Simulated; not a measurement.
## Convergence test for CsI (Fm-3m, 2 atoms in the cell)

```yaml
crystal:
  lattice:
    - [0.00000, 3.75956, 3.75956]
    - [3.75956, 0.00000, 3.75956]
    - [3.75956, 3.75956, 0.00000]
  atoms:
    - { symbol: I, position: [0.00000, 0.00000, 0.00000] }
    - { symbol: Cs, position: [0.50000, 0.50000, 0.50000] }
```

Computed with r2SCAN, harder PAW files (source: dft) made with PBE (plane waves).

The starting cell was generated: these elements placed on a structure prototype, without a prior relaxation; it need not be a known phase or ordering of this composition. Spin-orbit coupling is off. The program's pressure includes its estimate of the finite-basis (Pulay) stress.

Held fixed: basis.ecutwfc = 520 eV; hamiltonian.xc = r2scan; hamiltonian.pseudopotentials = {kind: paw, source: dft}; scf.occupations.method = cold; scf.occupations.width = 0.2 eV.

ΔF is the free energy per atom less that of the last row (19 19 19).

| kpoints.mp_grid.grid | ΔF (meV/atom) | pressure (GPa) | gap on the mesh (eV) | k-points | iterations |
|---|---|---|---|---|---|
| 1 1 1 | 1270.7 | 8.51 | 4.561 | 1 | 7 |
| 2 2 2 | 29.3 | 1.58 | 4.675 | 3 | 8 |
| 3 3 3 | 1.35 | 1.35 | 4.716 | 4 | 7 |
| 4 4 4 | 0.10 | 1.34 | 4.706 | 8 | 7 |
| 5 5 5 | 0.01 | 1.33 | 4.718 | 10 | 7 |
| 6 6 6 | 0.00 | 1.33 | 4.706 | 16 | 7 |
| 7 7 7 | 0.00 | 1.33 | 4.718 | 20 | 7 |
| 9 9 9 | 0.00 | 1.33 | 4.718 | 35 | 7 |
| 10 10 10 | 0.00 | 1.33 | 4.706 | 47 | 7 |
| 12 12 12 | 0.00 | 1.33 | 4.706 | 72 | 7 |
| 15 15 15 | 0.00 | 1.33 | 4.716 | 120 | 7 |
| 19 19 19 | 0.00 | 1.33 | 4.712 | 220 | 7 |

Pressure within 1 GPa of the last row: from kpoints.mp_grid.grid = 2 2 2 on; the one before it is off by 7.2 GPa. The value it settles on is 1.3 GPa at this level of theory and with the other settings as held.

Energy within 2 meV/atom of the last row: from kpoints.mp_grid.grid = 3 3 3 on; the one before it is off by 29 meV/atom.

Gaps are taken between levels on the mesh.

Keys are those of the program.
